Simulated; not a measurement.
Troubleshooting the program: a failed run on the (001) slab of GaSb (parent structure as set up here; 4 atoms in the cell). The aim is a self-consistent single point with DFT, LDA (PW92), plane waves, default PAW files made with PBE.

Cell that was meant: a = 3.2485 Å, b = 3.2485 Å, c = 16.9930 Å, α = 90.00°, β = 90.00°, γ = 90.00°.

Part of the input:

Input for the program:
```yaml
    - { symbol: Sb, position: [0.500000, 0.500000, 0.353087] }
    - { symbol: Sb, position: [0.500000, 0.500000, 0.548973] }
kpoints:
  mp_grid: { grid: [5, 5, 1], shift: [1, 1, 0] }
hamiltonian:
  xc: lda
  pseudopotentials: { kind: paw }
```

The program printed (abridged):

```
Error: invalid value for `kpoints.mp_grid.shift`: each number counts steps of the mesh from Γ, half a step is 0.5 and a whole step moves no point: type 0.5 for a flag of 1, and leave whole steps out of any other number: each must be finite and in (-1, 1); got [1, 1, 0]
```

Question: Read the log: what does the program object to, and what is the fix?

Answer: The fault is a mesh shift typed as a flag of 1. The shift is counted in steps of the mesh here, so half a step is 0.5; the flag 1 belongs to another code's convention. To fix it, type 0.5 for half a step, or no shift. The program stopped before any SCF iteration.

An input that runs soundly differs in these lines (not the only fix; some lines may just follow from the change or write a value another way):
```diff
-  mp_grid: { grid: [5, 5, 1], shift: [1, 1, 0] }
+  mp_grid: { grid: [5, 5, 1] }
```

With that input, the run converged in 14 iterations: free energy E − TS (on the zero of these files) -20083.6961 eV; Fermi level (on the code's own zero) 3.17 eV; largest force (vector length) 1.386 eV/Å (DFT, LDA (PW92), plane waves, default PAW files made with PBE).

On the sound input: the starting cell was generated: these elements placed on a structure prototype, without a prior relaxation; it need not be a known phase or ordering of this composition. The slab is cut from that crystal, and its faces are unrelaxed. Its lattice was rescaled in the plane by a random factor within 2.5 % of one. Forces in this geometry exceed 1 eV/Å. Without a gap this mesh is coarse (it stands for a supercell whose shortest in-plane vector is 16 Å).
